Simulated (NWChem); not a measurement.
System: C3H6Si; SMILES C#CC[SiH3]

Computed with NWChem. Medium grid unless said otherwise, to which SCAN and Minnesota functionals are sensitive. Coordinates come from a B3LYP/6-31G* (spherical d) optimisation. Total energies of different functionals are on different scales.

```
level                   energy (Ha)  highest occupied level (eV)  orbital gap (eV)  dipole (D)
----------------------  -----------  ---------------------------  ----------------  ----------
PBE/def2-TZVP             -407.0786                        -6.32              5.95        0.72
B3LYP/def2-TZVP           -407.4274                        -7.26              7.48        0.70
r2SCAN/def2-TZVP          -407.2919                        -6.52              6.58        0.74
Hartree-Fock/def2-TZVP    -406.0157                       -10.12             13.24        0.68
CAM-B3LYP/def2-TZVP       -407.3329                        -8.82             10.16        0.70
PW6B95/def2-TZVP          -407.8104                          [?]               [?]        0.69
```

Some entries are withheld; supply them.


- PW6B95/def2-TZVP, highest occupied level (eV): -7.56
- PW6B95/def2-TZVP, orbital gap (eV): 8.00
